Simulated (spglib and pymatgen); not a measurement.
Space group C2/m (No. 12); a = 11.7961 Å, b = 14.3082 Å, c = 6.6215 Å, α = γ = 90.00°, β = 118.51°

```
atom  site  symmetry       x       y       z
----  ----  --------  ------  ------  ------
Rb      2a       2/m  0.0000  0.0000  0.0000
Hg      8j         1  0.3156  0.3322  0.3152
Hg      2b       2/m  0.0000  0.5000  0.0000
Cl      4i         m  0.3498  0.0000  0.6117
Cl      8j         1  0.0786  0.2189  0.3020
Cl      2c       2/m  0.5000  0.5000  0.5000
Cl      8j         1  0.2932  0.1244  0.0713
```

Task: Compute the powder pattern for neutron radiation (λ = 1.5401 Å).

Result: Simulated powder pattern, neutron, λ = 1.5401 Å (kinematic, ideal powder, no thermal factors, coherent scattering alone; the 30 strongest lines at most, above 1 %, up to 2θ = 90°):

| 2θ (°) | d (Å) | I/Imax (%) | hkl |
|---|---|---|---|
| 14.78 | 5.987 | 53 | (-1 1 1) |
| 20.47 | 4.333 | 33 | (130) |
| 29.56 | 3.018 | 100 | (-3 3 1) |
| 30.04 | 2.971 | 87 | (-2 4 1) |
| 30.29 | 2.947 | 89 | (-4 0 1) |
| 30.33 | 2.944 | 79 | (240) |
| 31.95 | 2.798 | 22 | (330) |
| 33.21 | 2.695 | 54 | (022) |
| 35.88 | 2.500 | 31 | (-4 2 2) |
| 36.34 | 2.469 | 31 | (112) |
| 37.68 | 2.385 | 24 | (060) |
| 40.61 | 2.219 | 28 | (132) |
| 46.36 | 1.956 | 30 | (421) |
| 46.79 | 1.939 | 28 | (003) |
| 46.98 | 1.932 | 27 | (-2 6 2) |
| 47.32 | 1.919 | 48 | (-1 3 3) |
| 48.36 | 1.880 | 29 | (351) |
| 52.95 | 1.727 | 24 | (-1 7 2) |
| 53.43 | 1.713 | 25 | (332) |
| 53.48 | 1.711 | 32 | (-6 4 2) |
| 53.89 | 1.699 | 29 | (511)+(-3 7 2) |
| 55.72 | 1.648 | 44 | (-4 0 4) |
| 58.02 | 1.588 | 21 | (-7 3 2) |
| 62.44 | 1.486 | 26 | (-4 8 2) |
| 64.44 | 1.444 | 25 | (390) |
| 66.79 | 1.399 | 27 | (660) |
| 75.24 | 1.262 | 22 | (590) |
| 78.62 | 1.216 | 20 | (-6 4 5) |
| 86.75 | 1.121 | 30 | (-2 12 2) |
| 88.03 | 1.108 | 29 | (-1 9 4) |

The structure is the DFT-relaxed one (GGA, GGA+U or r2SCAN) of Materials Project entry mp-1209214. (spglib and pymatgen; tolerance 0.01 Å.)
